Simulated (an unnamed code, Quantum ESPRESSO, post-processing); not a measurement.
# 1T-HgClI, 1 layer: response to a perpendicular field, part 5 of 5

Wanted: polarisability and gap of 1T-HgClI, 1 layer against a perpendicular field.

Quantum ESPRESSO 7.5; plane-wave DFT, PBE, PseudoDojo norm-conserving pseudopotentials; geometry and cross-check by the unnamed code with PAW datasets.

So far. Step 13 (Band structure: field -0.2 V/Å): Upper empty bands that drop with the field can be states of the vacuum, held by the sawtooth; they depend on the cell's width. Step 13 (Band structure: field -0.2 V/Å): Along this path the valence top lies at Γ and the conduction bottom at Γ.

### Step 14. Valence density

The density shows how far the electrons spill into the vacuum.

File f0.rho.in:

```
&inputpp
  prefix = 'f0'
  outdir = './out'
  filplot = 'f0.rho.dat'
  plot_num = 0
/
```

Started as:

```bash
OMP_NUM_THREADS=1 mpirun -n 4 pp.x -in f0.rho.in > f0.rho.out
```

Numbers of over 12 decimals in the logs are rounded to 6 here.

The program printed:

```text
[banner, memory and clock lines left out]
Program POST-PROC v.7.5 starts

          URL

     ./out/f0.save/

     IMPORTANT: XC functional enforced from input :
     Exchange-correlation= PBE
                           (   1   4   3   4   0   0   0)
     Any further DFT definition will be discarded
     Please, verify this is what you really want

     Adding external electric field

     Computed dipole along edir(3) :
        Dipole               -0.1321 Ry au,         -0.3356 Debye
        Dipole field         -0.0008 Ry au,

        Potential amp.        0.0582 Ry
        Total length         36.1115 bohr

     Calling punch_plot, plot_num =   0
     Writing data to file  f0.rho.dat
     Message from routine chdens:
     namelist plot not found or invalid, exiting
```

Read from the output:

| Item | Value |
| --- | --- |
| electrons by integration | 34.00 e |

Mean over planes. Valence density, planar mean against z:

| z (Å) | valence density, planar mean (e/Å³) |
| --- | --- |
| 5.0 | 1.1e-4 |
| 5.5 | 4.7e-4 |
| 6.0 | 0.00204 |
| 6.5 | 0.00899 |
| 7.0 | 0.0384 |
| 7.5 | 0.131 |
| 8.0 | 0.212 |
| 8.5 | 0.228 |
| 9.0 | 0.251 |
| 9.5 | 0.386 |
| 10.0 | 1.09 |
| 10.5 | 1.00 |
| 11.0 | 0.399 |
| 11.5 | 0.331 |
| 12.0 | 0.269 |
| 12.5 | 0.0847 |
| 13.0 | 0.0163 |
| 13.5 | 0.00303 |
| 14.0 | 5.8e-4 |
| 14.5 | 1.2e-4 |
| 15.0 | 2.3e-5 |

Valence density in the ca plane at fractional y = 0.000, with atoms of Hg within 0.2 Å of it. It is the smooth field of the valence electrons, not physical close to the nuclei.

Values in units of 1e0 e/Å³, 6 rows by 16 columns, each cell a mean:
```
0.0 0.0 0.0 0.0 0.0 0.0 0.0 0.1 3.8 5.3 0.2 0.0 0.0 0.0 0.0 0.0
0.0 0.0 0.0 0.0 0.0 0.0 0.1 0.2 0.3 0.4 0.1 0.0 0.0 0.0 0.0 0.0
0.0 0.0 0.0 0.0 0.0 0.0 0.1 0.3 0.1 0.1 0.2 0.0 0.0 0.0 0.0 0.0
0.0 0.0 0.0 0.0 0.0 0.0 0.1 0.2 0.1 0.1 0.2 0.0 0.0 0.0 0.0 0.0
0.0 0.0 0.0 0.0 0.0 0.0 0.0 0.1 0.8 1.1 0.1 0.0 0.0 0.0 0.0 0.0
0.0 0.0 0.0 0.0 0.0 0.0 0.0 0.1 5.0 6.5 0.2 0.0 0.0 0.0 0.0 0.0
```
Columns run along c (16.0 Å, from fractional 0.07 to 0.87 of the cell), rows up along a (4.2 Å). Atoms in or near the plane, at fractional coordinates: Hg at (0.51, 0.00).

The density integrates to 34.000 electrons, as the 34 of the input ask.

### Step 15. Density by pp.x

File f2.rho.in:

```
&inputpp
  prefix = 'f2'
  outdir = './out'
  filplot = 'f2.rho.dat'
  plot_num = 0
/
```

Started as:

```bash
OMP_NUM_THREADS=1 mpirun -n 4 pp.x -in f2.rho.in > f2.rho.out
```

### Step 16. Charge moved by a field of 0.2 V/Å

Read from the output:

```
largest charge moved across a plane : 0.001063 e/Å²
dipole step                         : -0.9602 eV
```

Table of planar mean by z:

z (Å), planar mean (e/Å³) and a bar from the least value:
```
        2    0.00000 #############
        3    0.00000 #############
        4    0.00000 #############
        5    0.00002 ##############
        6    0.00013 #################
        7    0.00060 ##############################
        8    0.00026 ####################
        9   -0.00001 #############
       10   -0.00013 #########
       11   -0.00005 ############
       12   -0.00046 
       13   -0.00035 ###
       14   -0.00004 ############
       15    0.00000 #############
       16    0.00000 #############
       17    0.00000 #############
```

Running integral, electrons below z against z:

| z (Å) | running integral, electrons below z (e/Å²) |
| --- | --- |
| 3 | 7.3e-8 |
| 4 | 8.2e-7 |
| 5 | 8.5e-6 |
| 6 | 7.2e-5 |
| 7 | 4.3e-4 |
| 8 | 9.6e-4 |
| 9 | 0.00106 |
| 10 | 9.4e-4 |
| 11 | 9.7e-4 |
| 12 | 6.9e-4 |
| 13 | 1.6e-4 |
| 14 | 1.6e-5 |
| 15 | 1.2e-6 |
| 16 | 7.4e-8 |

### Step 17. Polarisability from the dipole between 0 and 0.1 V/A

Numbers from this step:

* change of slope in the vacuum: 0.10000 eV/Å
* polarisability a cell: 5.846 Å³
* sheet polarisability 4πα/A: 4.793 Å

The change of the potential energy, second field less first by z:

| z (Å) | change of the potential energy, second field less first (eV) |
| --- | --- |
| 0 | -0.355 |
| 1 | -0.633 |
| 2 | -0.533 |
| 3 | -0.433 |
| 4 | -0.333 |
| 5 | -0.233 |
| 6 | -0.135 |
| 7 | -0.0526 |
| 8 | -0.0166 |
| 9 | -0.00930 |
| 10 | -8.4e-4 |
| 11 | 0.0132 |
| 12 | 0.0342 |
| 13 | 0.0949 |
| 14 | 0.188 |
| 15 | 0.288 |
| 16 | 0.388 |
| 17 | 0.488 |
| 18 | 0.588 |
| 19 | 0.688 |

### Step 18. Dipole against field

Dipole along the normal, dipole moment against applied field:

| applied field (V/Å) | dipole along the normal, dipole moment (e·Å) |
| --- | --- |
| -0.200 | -0.151 |
| 0.000 | -0.0699 |
| 0.100 | -0.0293 |
| 0.200 | 0.0115 |

### Step 19. The same in the unnamed code: field 0.1 V/Å

A second code with its own PAW datasets, on the same atoms.

Level of this step: plane-wave DFT, PBE, unnamed-code PAW (unnamed code).

File input.yaml:

```yaml
crystal:
  lattice:
    - [4.207105064, 0.0, 0.0]
    - [-2.103552532, 3.6434598618, 0.0]
    - [0.0, 0.0, 19.9056101198]
  atoms:
    - { symbol: I, position: [0.6666666667, 0.3333333333, 0.4225438084] }
    - { symbol: Hg, position: [0.0, 0.0, 0.5120472405] }
    - { symbol: Cl, position: [0.3333333333, 0.6666666667, 0.5812675719] }
kpoints:
  mp_grid: { grid: [12, 12, 1] }
hamiltonian:
  xc: pbe
scf:
  occupations: { method: fermi_dirac, width: 0.054 }
  convergence: { dr2_threshold: 1.0e-09 }
efield:
  axis: 3
  dipole_correction: true
  ramp_position: 0.97
  ramp_width: 0.04
  amplitude: 0.1
output:
  write_potential: true
  write_density: true
  volumetric_format: npy
```

Started as:

```bash
dft run input.yaml --threads 4 --pin off --max-ram 16384MiB --backend cpu --events-out ev --progress --plain --runs-dir out
```

The program printed:

```text
[...]
Crystal: 3 atoms, lattice volume = 305.122 Å³
Basis set: ecut = 420 eV, 5869 PW (Γ)
Bands: 27, of which v1, the nominal top of the filled ones, is band 22 counted from 1 (21 counted from 0)
Symmetry: 6 space group operations
[...]
k-points: 19 of 144 (time reversal used)
[...]
SCF iter   1: F=—  HF=-22407.603436 eV  |F-HF|=—  |Δ(HF+E_count)|=         —  Δρ=1.72e-2  dr2=2.12e0  ethr=3.10e-3  p=0.042 e·Å  D=2.51e-2 V/Å  ΔV_dip=-0.50 eV  dr2_dipole=1.29e-2  V_vac-E_F(+/−)=5.80/4.46 eV  ⟨swp⟩=11.1  Hψ=3077  notcnv=0
[...]
SCF iter  10: F=-22406.975782 eV  HF=-22406.975782 eV  |F-HF|=6.88e-10  |Δ(HF+E_count)|=   8.90e-9  Δρ=4.83e-7  dr2=9.15e-10  ethr=2.27e-12  p=-0.029 e·Å  D=-1.71e-2 V/Å  ΔV_dip=0.34 eV  dr2_dipole=1.14e-10  V_vac-E_F(+/−)=6.71/4.54 eV  ⟨swp⟩=4.1  Hψ=2146  notcnv=0
SCF 1 converged in 10 iterations: F = -22406.975782 eV  dr2 = 9.15e-10
[...]
SCF converged after 10 iterations
Free energy (F): -22406.975782 eV
[...]
Internal energy: -22406.975781 eV  (E = F + TS)
E sigma→0 (E₀):  -22406.975782 eV
Entropy (-TS):   -0.000000 eV (-0.000 meV/atom)
Fermi energy:    -1.853882 eV
Dipole field:    D = -0.017145 V/Å  (p = -0.028910 e·Å, saw-weighted, corrected)
Work function:   not extracted (applied field tilts the vacuum); planar V_es + V_field profile in the machine report
[...]
--- Band table (eV; the first three rows and the last of 19) ---
  k-point 0: bands = [... 18 lower, -4.1229, -3.9854, -2.6778, -2.6778, -1.0798, 2.0122, 2.7875, 3.8315, ... 1 higher]
  k-point 1: bands = [... 18 lower, -4.1562, -3.9573, -2.9253, -2.7150, -0.9273, 2.2557, 2.8197, 3.7683, ... 1 higher]
  k-point 2: bands = [... 18 lower, -4.2545, -3.9023, -3.4238, -2.8036, -0.6690, 2.5829, 2.9583, 3.7377, ... 1 higher]
  k-point 18: bands = [... 18 lower, -5.0641, -4.9246, -3.6879, -3.2393, -0.5295, 3.5174, 4.1937, 4.7705, ... 1 higher]
```

The job ended after 5.9 s (4 threads; peak memory 0.62 GiB; 22 s of CPU time).

Read from the output:

| Property | Result |
| --- | --- |
| free energy | -22406.9758 eV |
| Fermi energy | -1.854 eV |
| gap by band count | 1.598 eV |
| dipole along the normal | -0.02891 e·Å |

At 0.1 V/Å the unnamed code's dipole is -0.0289 e Å against -0.0293 from pw.x.

### Step 20. The same in the unnamed code: field -0.1 V/Å

input.yaml is the input of step 19 with these lines changed:

```diff
@@ -21,3 +21,3 @@
   ramp_width: 0.04
-  amplitude: 0.1
+  amplitude: -0.1
 output:
```

The program printed:

```text
[...]
Crystal: 3 atoms, lattice volume = 305.122 Å³
Basis set: ecut = 420 eV, 5869 PW (Γ)
Bands: 27, of which v1, the nominal top of the filled ones, is band 22 counted from 1 (21 counted from 0)
Symmetry: 6 space group operations
[...]
k-points: 19 of 144 (time reversal used)
[...]
k-point 0: bands = [... 18 lower, -4.1556, -3.9996, -2.6511, -2.6511, -1.0741, 2.0215, 3.2908, 3.5814, ... 1 higher]
  k-point 1: bands = [... 18 lower, -4.1884, -3.9713, -2.8992, -2.6887, -0.9230, 2.2645, 3.2578, 3.6310, ... 1 higher]
  k-point 2: bands = [... 18 lower, -4.2851, -3.9156, -3.3990, -2.7789, -0.6666, 2.5999, 3.2570, 3.8317, ... 1 higher]
  k-point 18: bands = [... 18 lower, -5.0763, -4.9267, -3.6915, -3.2198, -0.5263, 3.5501, 4.2232, 4.7761, ... 1 higher]
[key lines of the parts left out:]
SCF converged after 11 iterations
Free energy (F): -22406.989686 eV
Fermi energy:    -1.838647 eV
Dipole field:    D = -0.065309 V/Å  (p = -0.110124 e·Å, saw-weighted, corrected)
```

It took 5.8 s on 4 threads; peak memory 0.62 GiB; 22 s of CPU time.

This step gave:

```
free energy             : -22406.9897 eV
Fermi energy            : -1.839 eV
gap by band count       : 1.577 eV
dipole along the normal : -0.1101 e·Å
```

### Step 21. Dipole against field, the unnamed code

Dipole along the normal, dipole moment against applied field:

| applied field (V/Å) | dipole along the normal, dipole moment (e·Å) |
| --- | --- |
| -0.1000 | -0.110 |
| 0.0000 | -0.0695 |
| 0.1000 | -0.0289 |

### Step 22. SCF with pw.x

Level of this step: plane-wave DFT, PBE, PseudoDojo norm-conserving pseudopotentials (Quantum ESPRESSO 7.5).

File f1.w0.in:

```
&control
  prefix = 'f1.w0'
  outdir = './out'
  pseudo_dir = './pseudo'
  calculation = 'scf'
  tprnfor = .true.
  tefield = .true.
  dipfield = .true.
/
&system
  ibrav = 0
  nat = 3
  ntyp = 3
  ecutwfc = 62
  ecutrho = 248
  occupations = 'smearing'
  smearing = 'fd'
  degauss = 0.004
  edir = 3
  emaxpos = 0.97
  eopreg = 0.04
  eamp = 0.00194469
/
&electrons
  conv_thr = 1e-09
  mixing_beta = 0.4
  electron_maxstep = 120
  mixing_mode = 'plain'
  diagonalization = 'ppcg'
/
ATOMIC_SPECIES
  I   126.9045  I.dojo-sr-pbe-0.4.1-standard.upf
  Hg  200.5920  Hg.dojo-sr-pbe-0.4.1-standard.upf
  Cl  35.4500  Cl.dojo-sr-pbe-0.4.1-standard.upf
CELL_PARAMETERS angstrom
  4.20710506402991 0.00000000000000 -0.00000000000000
  -2.10355253201495 3.64345986184006 -0.00000000000000
  -0.00000000000000 -0.00000000000000 19.90561011980000
ATOMIC_POSITIONS crystal
  I   0.666666666667 0.333333333333 0.422543808421
  Hg  0.000000000000 0.000000000000 0.512047240533
  Cl  0.333333333333 0.666666666667 0.581267571946
K_POINTS automatic
  12 12 1 0 0 0
```

Started as:

```bash
OMP_NUM_THREADS=1 mpirun -n 4 pw.x -nk 4 -in f1.w0.in > f1.w0.out
```

The program printed:

```text
[banner, memory and clock lines left out]
Program PWSCF v.7.5 starts

          URL

     Presently no symmetry can be used with electric field

 %%%%%%%%%%%%%%%%%%%%%%%%%%%%%%%%%%%%%%%%%%%%%%%%%%%%%%%%%%%%%%%%%%%%%%%%%%%%%%
     Error in routine iosys (1):
     PPCG diagonalization not supported anymore (Dec. 2024)
 %%%%%%%%%%%%%%%%%%%%%%%%%%%%%%%%%%%%%%%%%%%%%%%%%%%%%%%%%%%%%%%%%%%%%%%%%%%%%%

     stopping ...
[the rest left out]
```

The run ended with an error.

The fault put into the input: an eigensolver that this release has dropped (electrons.diagonalization = "ppcg").

The message: “iosys (1): PPCG diagonalization not supported anymore (Dec. 2024)”. This release no longer has that solver; david, paro or rmm-davidson serve.

### Step 23. By hand

α = Δp/E = (-0.02927 − (-0.06987)) e Å / 0.1 V/Å = 0.4060 e Å²/V; times e/(4πε₀) = 14.40 V Å this is 5.846 Å³. With A = 15.328 Å², 4πα/A = 4.793 Å.

### Step 24. Summary of results

| Property | Result |
| --- | --- |
| polarisability along the normal, a cell | 5.85 Å³ |
| sheet polarisability 4πα/A | 4.79 Å |
| dipole without a field | -0.0699 e·Å |
| Kohn-Sham ionisation potential, upper face | 6.89 eV |
| gap along the path at 0 V/Å | 1.58 eV |
| gap along the path at 0.2 V/Å | 1.60 eV |
| gap along the path at -0.2 V/Å | 1.56 eV |

**Reading.** The sheet answers a field with a polarisability of 5.85 Å³ a cell, or 4πα/A = 4.79 Å (PBE, PseudoDojo norm-conserving). In pw.x the dipole follows the field linearly over the range tried. A perfect conductor 4.79 Å thick would screen alike; the outer atoms lie 3.16 Å apart. At 0.1 V/Å the sheet takes 0.479 eV off the potential drop. At 0.2 V/Å the gap along the path goes from 1.58 to 1.60 eV. Quantum ESPRESSO and the unnamed code give 5.846 and 5.847 Å³ for the polarisability (pw.x from 0 and 0.1 V/Å, the unnamed code from ±0.1 V/Å), which agree. The ions stay at their zero-field places, so this is the electrons' response alone. Semilocal gaps are too small, and in strong fields empty levels can belong to the vacuum. Spin-orbit coupling is left out; depending on the atoms that carry the levels of interest, it can split and shift them by tenths of an eV to an eV or more.

[Logs are printed without paths, hosts, clocks, repeated set-up lines and the standing remarks that a program may print on its own settings, such as how far it seeks lower states.]

[Hosts, paths, dates, database ids (printed as entryN), source tags and the programs' standing remarks are cut or masked in the printed files.]

[Maps of the electrostatic potential energy from the unnamed code leave out the sawtooth potential of an applied field or a dipole correction, so their vacuum need not be flat; planar profiles and work functions include it.]
